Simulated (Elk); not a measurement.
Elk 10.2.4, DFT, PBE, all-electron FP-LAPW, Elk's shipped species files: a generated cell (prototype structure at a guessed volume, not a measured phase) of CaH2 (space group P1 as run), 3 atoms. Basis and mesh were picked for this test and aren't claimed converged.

```yaml
cell: 5.85, 5.85, 5.85 Å; 28.7, 28.7, 28.7°
task: ground state
xctype: 20
swidth: 0.001 Hartree
k mesh (ngridk): 8×8×8
maxscl: 100
rgkmax: 7 (default)
empty states an atom (nempty): 4 (default)
epspot (Hartree): 1e-06 (default)
epsengy (Hartree): 0.0001 (default)
k-points after symmetry: 512
largest_matrix_size: 336
valence_states: 18
```

One run each.

All on 4 threads, 1 BLAS thread. Base settings, kept where nothing else is said: mixtype = 3 (default), mixsdb = 5 (default), broydpm = [0.4, 0.15] (default), tefvit = false (default) (beta0, autolinengy not set). The settings tried:
- broydpm = [0.05, 0.15]
- mixtype = 0, beta0 = 0.1
- tefvit = true
- broydpm = [0.2, 0.15]
- mixsdb = 8
- broydpm = [0.1, 0.15]
- mixsdb = 3
- mixsdb = 20
- autolinengy = true
- the base settings
- mixtype = 1, beta0 = 0.1
- mixtype = 0, beta0 = 0.3
- mixsdb = 2
- mixtype = 1, beta0 = 0.01
- broydpm = [0.7, 0.15]
- broydpm = [0.4, 0.01]
- mixtype = 1, beta0 = 0.05 (default)
- broydpm = [0.4, 0.5]
- mixsdb = 12

Task: Name the extremes by self-consistent loops: fewest, most, and any that don't converge.

Result: Fewest self-consistent loops, with those close behind: broydpm = [0.7, 0.15] (17); the base settings (18); mixsdb = 8 (18); mixsdb = 12 (18); mixsdb = 20 (18); mixsdb = 3 (19); broydpm = [0.4, 0.01] (19). Most among those that reach the base run's result: broydpm = [0.05, 0.15] (93). No convergence: mixtype = 0, beta0 = 0.1 (without self-consistency in 100 loops); tefvit = true (without self-consistency in 100 loops). Converged, but to another result than the base run: autolinengy = true (off by energy 150 meV/atom; the energy is the lower one).

```tsv
setting	self-consistent loops	end
broydpm = [0.7, 0.15]	17	converged
the base settings	18	converged
mixsdb = 8	18	converged
mixsdb = 12	18	converged
mixsdb = 20	18	converged
mixsdb = 3	19	converged
broydpm = [0.4, 0.01]	19	converged
mixsdb = 2	21	converged
broydpm = [0.4, 0.5]	21	converged
mixtype = 1, beta0 = 0.1	24	converged
broydpm = [0.2, 0.15]	25	converged
autolinengy = true	28	other result
mixtype = 1, beta0 = 0.05 (default)	31	converged
broydpm = [0.1, 0.15]	36	converged
mixtype = 0, beta0 = 0.3	54	converged
mixtype = 1, beta0 = 0.01	63	converged
broydpm = [0.05, 0.15]	93	converged
mixtype = 0, beta0 = 0.1	100	not converged
tefvit = true	100	not converged
```

An iteration's cost differs between solvers, so these counts don't give the time.
